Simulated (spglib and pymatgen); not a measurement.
Space group C2/m (No. 12); a = 9.040 Å, b = 3.286 Å, c = 7.474 Å, α = γ = 90.00°, β = 119.96°

```tsv
atom	site	symmetry	x	y	z
V	4i	m	0.1546	0.0000	0.1946
As	4i	m	0.4041	0.0000	0.1045
As	4i	m	0.1476	0.0000	0.5348
```

**Question.** Which lines does a powder of this crystal give with Cu Kα radiation (λ = 1.54184 Å)?

**Answer.** Simulated powder pattern, Cu Kα, λ = 1.54184 Å (kinematic, ideal powder, no thermal factors, no anomalous dispersion; the 30 strongest lines at most, above 1 %, up to 2θ = 90°):

```json
[
 {"2θ (°)": "19.79", "d (Å)": "4.487", "I/Imax (%)": "5.3", "hkl": "(-2 0 1)"},
 {"2θ (°)": "27.55", "d (Å)": "3.238", "I/Imax (%)": "13", "hkl": "(002)"},
 {"2θ (°)": "30.04", "d (Å)": "2.974", "I/Imax (%)": "8.8", "hkl": "(-1 1 1)"},
 {"2θ (°)": "32.08", "d (Å)": "2.790", "I/Imax (%)": "9.2", "hkl": "(201)"},
 {"2θ (°)": "35.03", "d (Å)": "2.561", "I/Imax (%)": "100", "hkl": "(111)"},
 {"2θ (°)": "36.12", "d (Å)": "2.487", "I/Imax (%)": "31", "hkl": "(-2 0 3)"},
 {"2θ (°)": "36.49", "d (Å)": "2.463", "I/Imax (%)": "46", "hkl": "(-1 1 2)"},
 {"2θ (°)": "40.20", "d (Å)": "2.243", "I/Imax (%)": "32", "hkl": "(-4 0 2)"},
 {"2θ (°)": "40.76", "d (Å)": "2.214", "I/Imax (%)": "48", "hkl": "(-3 1 1)"},
 {"2θ (°)": "41.85", "d (Å)": "2.159", "I/Imax (%)": "28", "hkl": "(003)"},
 {"2θ (°)": "42.05", "d (Å)": "2.149", "I/Imax (%)": "14", "hkl": "(-3 1 2)"},
 {"2θ (°)": "44.30", "d (Å)": "2.045", "I/Imax (%)": "13", "hkl": "(-4 0 3)"},
 {"2θ (°)": "44.31", "d (Å)": "2.044", "I/Imax (%)": "28", "hkl": "(310)+(202)"},
 {"2θ (°)": "44.73", "d (Å)": "2.026", "I/Imax (%)": "21", "hkl": "(112)"},
 {"2θ (°)": "46.37", "d (Å)": "1.958", "I/Imax (%)": "30", "hkl": "(400)"},
 {"2θ (°)": "46.71", "d (Å)": "1.945", "I/Imax (%)": "6.6", "hkl": "(-1 1 3)"},
 {"2θ (°)": "47.85", "d (Å)": "1.901", "I/Imax (%)": "41", "hkl": "(-3 1 3)"},
 {"2θ (°)": "55.96", "d (Å)": "1.643", "I/Imax (%)": "27", "hkl": "(020)"},
 {"2θ (°)": "58.20", "d (Å)": "1.585", "I/Imax (%)": "14", "hkl": "(203)"},
 {"2θ (°)": "59.29", "d (Å)": "1.559", "I/Imax (%)": "16", "hkl": "(-1 1 4)"},
 {"2θ (°)": "62.50", "d (Å)": "1.486", "I/Imax (%)": "13", "hkl": "(312)"},
 {"2θ (°)": "68.43", "d (Å)": "1.371", "I/Imax (%)": "9.2", "hkl": "(-2 2 3)"},
 {"2θ (°)": "71.12", "d (Å)": "1.326", "I/Imax (%)": "12", "hkl": "(-4 2 2)"},
 {"2θ (°)": "72.26", "d (Å)": "1.307", "I/Imax (%)": "11", "hkl": "(023)"},
 {"2θ (°)": "74.01", "d (Å)": "1.281", "I/Imax (%)": "5.3", "hkl": "(-4 2 3)"},
 {"2θ (°)": "75.54", "d (Å)": "1.259", "I/Imax (%)": "14", "hkl": "(420)+(313)"},
 {"2θ (°)": "79.81", "d (Å)": "1.202", "I/Imax (%)": "17", "hkl": "(-7 1 3)"},
 {"2θ (°)": "84.99", "d (Å)": "1.141", "I/Imax (%)": "12", "hkl": "(-5 1 6)"},
 {"2θ (°)": "85.02", "d (Å)": "1.141", "I/Imax (%)": "9.4", "hkl": "(223)"},
 {"2θ (°)": "87.43", "d (Å)": "1.116", "I/Imax (%)": "6.8", "hkl": "(115)"}
]
```

Coordinates from mp-1072660 of the Materials Project (computed, not measured). By spglib and pymatgen, symprec 0.01 Å.
